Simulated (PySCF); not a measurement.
Gas-phase reaction: 2 CHF2 → 4 F + C2H2 (acetylene)

Energies from PySCF, thermal terms from the rigid-rotor harmonic-oscillator model, ideal gas at 1 bar. † marks an energy on the PBE0/def2-TZVP geometry and frequencies; other levels use their own. CCSD(T) freezes the core. 6-31G* has spherical d functions here. Open shells (unrestricted): CHF2 (multiplicity 2), F (multiplicity 2, electronic degeneracy 6); the rest are closed-shell singlets. Spin-orbit splitting is ignored; it lowers the true energy and changes the entropy of F. B3LYP is the form with VWN-RPA correlation. CHF2: computed as isolated molecules; such fragments, hydroxides, amides, oligomers or adducts are transient or little studied in the gas. CCSD(T) isn't extrapolated to the basis-set limit; its ΔH°(298 K) is 965.8 kJ in def2-SVP and 1002.2 kJ in def2-TZVPP. The harmonic model lacks anharmonicity and excited electronic states, which grow with temperature; levels with a mode under 35 cm⁻¹ are left out.

ΔH° and ΔS° at 298 K: B3LYP/def2-TZVP† 1048 kJ, 330 J/K; CCSD(T)/def2-TZVPP† 1002 kJ, 330 J/K; HF/6-31G* 635 kJ, 329 J/K; HF/def2-TZVP† 638 kJ, 330 J/K; PBE/def2-TZVP† 1161 kJ, 330 J/K.

### Question
With the heat capacities included, give log10 K (1 bar) at 500, 1000, 1200, 1600, 1800 K from B3LYP/def2-TZVP†, CCSD(T)/def2-TZVPP†, HF/6-31G*, HF/def2-TZVP†, PBE/def2-TZVP†.

### Answer
```
T (K)  B3LYP/def2-TZVP†  CCSD(T)/def2-TZVPP†  HF/6-31G*  HF/def2-TZVP†  PBE/def2-TZVP†
-----  ----------------  -------------------  ---------  -------------  --------------
500               -92.0                -87.2      -48.9          -49.2          -103.8
1000              -36.7                -34.3      -15.1          -15.2           -42.6
1200              -27.4                -25.4       -9.4           -9.5           -32.3
1600              -15.8                -14.3       -2.3           -2.4           -19.5
1800              -11.9                -10.5        0.1            0.0           -15.2
```
